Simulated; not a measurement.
# MgH2 (P4_2/mnm): a many-body input that goes wrong, and its mend

A first try at the lowest exciton of MgH2 (P4_2/mnm), what the program said, and an input that works.

Calculated with an electronic-structure code; Bethe-Salpeter equation with static RPA screening on PBE, plane waves, PAW.

### Step 1. Starting point

Symmetry: P4_2/mnm, No. 136, tetragonal system. The conventional cell has a = 4.517 Å, b = 4.517 Å, c = 3.021 Å, α = 90.00°, β = 90.00°, γ = 90.00°. Mg has 6 H at 1.95 Å nearest. H has 3 Mg at 1.95 Å nearest. Farther neighbours are not listed.

The cell and positions come from the Crystallography Open Database and are kept as given unless a step says otherwise. The default PAW set here is soft_2. Its files were made with PBE.

### Step 2. First try

File input.yaml:

```yaml
crystal:
  lattice:
    - [4.5168, 0.0, 0.0]
    - [0.0, 4.5168, 0.0]
    - [0.0, 0.0, 3.0205]
  atoms:
    - { symbol: Mg, position: [0.0, 0.0, 0.0] }
    - { symbol: Mg, position: [0.5, 0.5, 0.5] }
    - { symbol: H, position: [0.306, 0.306, 0.0] }
    - { symbol: H, position: [0.194, 0.806, 0.5] }
    - { symbol: H, position: [0.694, 0.694, 0.0] }
    - { symbol: H, position: [0.806, 0.194, 0.5] }
kpoints:
  mp_grid: { grid: [4, 4, 4] }
hamiltonian:
  xc: pbe
scf:
  occupations: { method: fixed }
gw:
  n_empty_bands: 65
  ecut_chi: 60
  qp_bands: [v2, c2]
  qp_kpoints: band_edges
  screening: { model: contour_deformation }
  q_mesh: [1, 1, 1]
  bse: { transition_bands: [v2, c2] }
```

On the command line:

```sh
> dft run input.yaml --threads 3 --pin off --max-ram 92160MiB --backend cuda --events-out ev --progress --plain --runs-dir out --devices 1 --max-vram 13GiB  # rebuilt from the run's record
```

Numbers of over 12 decimals in the logs are rounded to 6 here.

The log of the run:

```text
Error: inconsistent input (gw.bse, gw.q_mesh): the BSE direct kernel pairs every (k, k′) transition, so its q = k − k′ transfer set is the full k-mesh — a coarser gw.q_mesh cannot host it; drop q_mesh (the screening then runs on the k-mesh) or drop the bse: block
```

Run time: 0.05 s. Hardware: 3 threads of AMD EPYC 7R13 (Zen 3), shared host; peak memory 0.043 GiB.

**What went wrong?**

The run ended with an error.

The program's message: “Error: inconsistent input (gw.bse, gw.q_mesh): the BSE direct kernel pairs every (k, k′) transition, so its q = k − k′ transfer set is the full k-mesh — a coarser gw.q_mesh cannot host it; drop q_mesh …”

The fault: q mesh beside excitons. The electron-hole kernel needs every transfer of the k mesh.

### Step 3. A better input

Light makes an electron and a hole together. The Bethe-Salpeter equation adds their screened attraction and their exchange, in a window of bands around the gap. The screening is rebuilt for this mesh, statically, with 100 empty bands and 150 eV, which need not match the G0W0 run that gave the shift.

input.yaml, the sections that differ from step 2:

```yaml
kpoints:
  mp_grid: { grid: [4, 4, 6] }
gw:
  n_empty_bands: 100
  ecut_chi: 150
  qp_bands: [v1, c1]
  qp_kpoints: []
  bse:
    transition_bands: [v4, c6]
    qp_source: scissors
    spin: both
    broadening: 0.15
    e_max: 13
    de: 0.1
    n_excitons: 12
    scissors: 2.095
# crystal, hamiltonian, scf: as in step 2
```

The log of the run:

```text
GPUs: using 1 of 1 available (devices: 1).
[...]
device memory: the entry about to start is reckoned to put 0.6 GiB on a device that reports 70.4 GiB free (of which the cap on the GPU budget leaves the run 13.0 GiB)
GPU FFT provider: cuFFT
GPU libraries: cuBLAS 13.8.2, cuFFT 12.4.0, cuSOLVER 12.3.4
Crystal: 6 atoms, lattice volume = 61.623 Å³
Basis set: ecut = 420 eV, 1195 PW (Γ)
Bands: 18, of which v1, the nominal top of the filled ones, is band 12 counted from 1 (11 counted from 0)
Symmetry: 16 space group operations
[...]
k-points: 24 of 96
[...]
GPU buffer pool allocated for 24576 grid points (all kernels)
GPU transforms: local potential and band sums: pruned to the plane-wave sphere, on 32×32×24
[...]
SCF iter   1: F=—  HF=-3912.183994 eV  |F-HF|=—  |Δ(HF+E_count)|=         —  Δρ=4.80e-4  dr2=6.55e-5  ethr=1.77e-3  ⟨swp⟩=4.0  Hψ=1911  notcnv=0  defer=81
[...]
no quasiparticle row is asked (gw.qp_kpoints: []): no self-energy is formed
--- BSE, the full Hamiltonian: transition bands 9..18 (1-based), QP source scissors Δ = 2.0950 eV, η = 0.1500 eV ---
  direct gap over the transition bands E_g = 6.7666 eV
  independent-particle ε₂ (isotropic): the first peak in photon energy that reaches 0.5 of the largest value on the photon grid stands at 7.9000 eV
  singlet: D = 2304 transitions (at most N_k N_v N_c = 96·4·6), matrices of 5.42 MB by symmetry, their asymmetry as assembled 5.01e-18
    solver: dense (2304 poles)
    ε₂ (isotropic): the first peak in photon energy that reaches 0.5 of the largest value on the photon grid stands at 6.7000 eV
    lowest excitons Ω (binding E_g − Ω): Ω1 = 6.1164 eV (0.6502 eV) Ω2 = 6.1164 eV (0.6502 eV) Ω3 = 6.1456 eV (0.6210 eV)
  triplet (exchange-off; dark — its exciton energies are the physical product): D = 2304 transitions (at most N_k N_v N_c = 96·4·6), matrices of 5.42 MB by symmetry, their asymmetry as assembled 5.18e-18
    solver: dense (2304 poles)
[...]
[key lines of the parts left out:]
SCF converged after 6 iterations
Free energy (F): -3912.183862 eV
Fermi energy:    1.741094 eV
```

It took 15 s on 1 × NVIDIA H100 80GB HBM3 (shared by 6 runs) with 3 threads; peak memory 1.2 GiB; 23 s of CPU time.

In the SCF lines HF is the Harris–Foulkes energy and dr2 the Hartree energy of the density residual, in eV; the loop may stop once dr2 is under the threshold and the program's other checks hold. Hψ counts applications of the Hamiltonian.

Numbers from this step:

```yaml
rpa_eps_infinity_on_this_mesh_eigenvalues: 3.652, 3.652, 3.663
lowest_singlet_exciton: 6.116 eV
binding_of_the_lowest_state_below_the_direct_gap: 0.6502 eV
first_strong_exciton_over_a_fiftieth_of_the_strongest_listed: 6.116 eV
direct_gap_of_the_transition_levels: 6.767 eV
transitions_in_the_window: 2304
lowest_triplet_exciton: 5.909 eV
triplet_binding: 0.8578 eV
```

The binding is 1.1 times the screened Coulomb term of one mesh cell (0.62 eV), so it is not shown settled.

The lowest singlet stands at 6.116 eV, 0.650 eV under the least direct gap on its mesh.

### Step 4. Results

* first try: refused after 0.05 s
* better run: lowest singlet 6.12 eV (4×4×6 mesh, bands v4 to c6, scissors 2.095 eV, screening to 150 eV, broadening 0.15 eV)

What this shows: Without the fault the step runs. The lowest singlet lies at 6.116 eV, 0.650 eV below the direct gap of 6.767 eV and is bright.

[Paths, hosts, dates, memory and timing lines, banners, echoed tables and standing remarks are left out of the program output.]

[Logs are printed without paths, hosts, clocks, repeated set-up lines and the standing remarks that a program may print on its own settings, such as how far it seeks lower states.]

[Runs of the session that timed out or met a known fault of the program may be left out.]

[Cells called generated may have been cut or substituted from an entry of the Crystallography Open Database or the Materials Project.]

[Hosts, paths, dates, database ids (printed as entryN), source tags and the programs' standing remarks are cut or masked in the printed files.]
